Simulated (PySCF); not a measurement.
Gas-phase reaction: Al + 3 H = AlH₃

Method: PySCF energies plus ideal-gas RRHO corrections (1 bar). † marks an energy on the PBE0/def2-TZVP geometry and frequencies; other levels use their own. MP2 and CCSD(T) freeze the core. Open shells (unrestricted): Al (multiplicity 2), H (multiplicity 2); the rest are closed-shell singlets. Spin-orbit splitting is ignored; it lowers the true energy and changes the entropy of Al. AlH₃: computed as isolated molecules; such fragments, hydroxides, amides, oligomers or adducts are transient or little studied in the gas. MP2 isn't extrapolated to the basis-set limit. CCSD(T) isn't extrapolated to the basis-set limit.

```
level               ΔH°(298 K), kJ
------------------  --------------
CCSD(T)/def2-SVP†              ___
MP2/def2-SVP†                 -794
PBE/def2-SVP                  -819
PBE0/def2-SVP†                 ___
ωB97M-V/def2-TZVP†            -859
```

Q: Some entries are withheld; supply them.

A: 
- CCSD(T)/def2-SVP†, ΔH°(298 K), kJ: -818
- PBE0/def2-SVP†, ΔH°(298 K), kJ: -824
